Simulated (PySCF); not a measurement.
Gas-phase reaction: 3 H2BNH2 + N → 3 B + 4 NH3

Energies from PySCF, thermal terms from the rigid-rotor harmonic-oscillator model, ideal gas at 1 bar. † marks an energy on the PBE0/def2-TZVP geometry and frequencies. CCSD(T) freezes the core. Open shells (unrestricted): N (multiplicity 4), B (multiplicity 2); the rest are closed-shell singlets. Spin-orbit splitting is ignored; it lowers the true energy and changes the entropy of B. B3LYP is the form with VWN-RPA correlation. H2BNH2: computed as isolated molecules; such fragments, hydroxides, amides, oligomers or adducts are transient or little studied in the gas. CCSD(T) isn't extrapolated to the basis-set limit.

CCSD(T)/def2-TZVPP† gives ΔH°(298 K) = 1298 kJ.

Task: What do LDA/def2-TZVP†, PBE0/def2-QZVP†, B3LYP/def2-TZVP† give?

Result: LDA/def2-TZVP†: 1487 kJ; PBE0/def2-QZVP†: 1362 kJ; B3LYP/def2-TZVP†: 1353 kJ. For scale, ΔH°(298 K) is 1298 kJ at this level, 1366 kJ at ωB97M-V/def2-TZVP†, and runs from 1298 to 1807 kJ over the 20 levels computed.
